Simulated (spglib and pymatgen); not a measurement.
# Sr$_{2}$ZrTiO$_{6}$ structure problem

The cell below is in an arbitrary setting: basis, origin, orientation and order of atoms are not standard.

```yaml
crystal:
  lattice:
    - [-5.71992, 5.71992, 0.00000]
    - [2.85996, -8.57988, 4.08612]
    - [0.00000, 5.71992, 0.00000]
  atoms:
    - { symbol: O, position: [0.20040, 0.97300, 0.60150] }
    - { symbol: O, position: [0.16452, 0.45752, 0.56947] }
    - { symbol: O, position: [0.64412, 0.97300, 0.56840] }
    - { symbol: O, position: [0.71695, 0.97300, 0.01212] }
    - { symbol: O, position: [0.68000, 0.48848, 0.60043] }
    - { symbol: O, position: [0.12757, 0.97300, 0.15778] }
    - { symbol: Sr, position: [0.17226, 0.47300, 0.08495] }
    - { symbol: Sr, position: [0.67226, 0.47300, 0.08495] }
    - { symbol: Ti, position: [0.92226, 0.97300, 0.08495] }
    - { symbol: Zr, position: [0.42226, 0.97300, 0.08495] }
```

Problem. Find the space group, the conventional cell and the occupied Wyckoff positions.

Solution. Tetragonal, point group 4/m, Pearson symbol tI20; the primitive cell holds 10 atoms. Sites, in one of the equivalent choices of origin:

Space group I4/m (No. 87); a = b = 5.720 Å, c = 8.172 Å, α = β = γ = 90.00°

```tsv
atom	site	symmetry	x	y	z
Sr	4d	-4..	0.0000	0.5000	0.2500
Zr	2b	4/m..	0.0000	0.0000	0.5000
Ti	2a	4/m..	0.0000	0.0000	0.0000
O	4e	4..	0.0000	0.0000	0.2423
O	8h	m..	0.2781	0.2053	0.0000
```

Structure: Materials Project mp-1080028, relaxed with DFT. Worked out with spglib and pymatgen to 0.01 Å.
